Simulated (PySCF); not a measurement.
Gas-phase reaction: 2 GeCl₃ + 2 GeH₄ ⇌ 2 GeHCl₃ + Ge₂H₆

Method: PySCF energies plus ideal-gas RRHO corrections (1 bar). † marks an energy on the PBE0/def2-TZVP geometry and frequencies; other levels use their own. MP2 freezes the core. 6-31G* has spherical d functions here. Open shells (unrestricted): GeCl₃ (multiplicity 2); the rest are closed-shell singlets. B3LYP is the form with VWN-RPA correlation. Ge: all electrons, no relativistic terms. GeCl₃: computed as isolated molecules; such fragments, hydroxides, amides, oligomers or adducts are transient or little studied in the gas. MP2 isn't extrapolated to the basis-set limit; its ΔH°(298 K) is -266.9 kJ in def2-SVP and -280.3 kJ in def2-TZVPP. The harmonic model lacks anharmonicity and excited electronic states, which grow with temperature; levels with a mode under 35 cm⁻¹ are left out. Internal rotation in Ge₂H₆ is treated as a harmonic vibration of one conformer, which makes the entropy rough.

```csv
level,"ΔE electronic, kJ","ΔH°(298 K), kJ","ΔS°(298 K), J/K","ΔG°(1800 K), kJ"
B3LYP/6-31G*,-207,-201,-150,44
B3LYP/def2-TZVP†,-214,-208,-148,34
HF/def2-TZVP†,-202,-196,-148,46
M06-2X/def2-TZVP†,-242,-236,-148,6
MP2/def2-SVP†,-273,-267,-148,-25
PBE/def2-SVP,-220,-214,-150,30
PBE/def2-TZVP†,-219,-213,-148,28
LDA/def2-TZVP†,-267,-261,-148,-19
```
ΔH° is lowest at MP2/def2-SVP† and highest at HF/def2-TZVP†. No reference value is set beside these.
